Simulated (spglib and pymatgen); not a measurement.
Film: Ba2PdO3, Immm (No. 71), a = 3.8795 Å, b = 4.1150 Å, c = 13.3715 Å, α = β = γ = 90.00°.

Substrate: SrTiO3, Pm-3m (No. 221), a = b = c = 3.9127 Å, α = β = γ = 90.00°; face (001).

Task: How well do low-index faces of Ba2PdO3 match SrTiO3 (001)? Give a small common cell within about 3 % in length and 1 % in angle.

Result: Several could match; the one computed here: lattice matching after Zur and McGill, cells up to 250 Å², about 3 % in length and 1 % in angle, strain as put on the film; geometry alone, chemistry at the interface ignored.

| film face | film meshes | substrate meshes | area (Å²) | side 1 (Å) | side 2 (Å) | angle (°) | strain 1 (%) | strain 2 (%) |
|---|---|---|---|---|---|---|---|---|
| (100) | none | – | – | – | – | – | – | – |
| (010) | 2 | 7 | 107.2 | 3.91 | 27.39 | 90.0 | +0.9 | +2.4 |
| (001) | 12 | 13 | 199.0 | 3.91 | 50.87 | 90.0 | +0.9 | +3.0 |
| (110) | none | – | – | – | – | – | – | – |

SrTiO3: Structure: Materials Project mp-5229, relaxed with DFT.

The structure is the DFT-relaxed one (GGA, GGA+U or r2SCAN) of Materials Project entry mp-29352. Worked out with spglib and pymatgen to 0.01 Å.
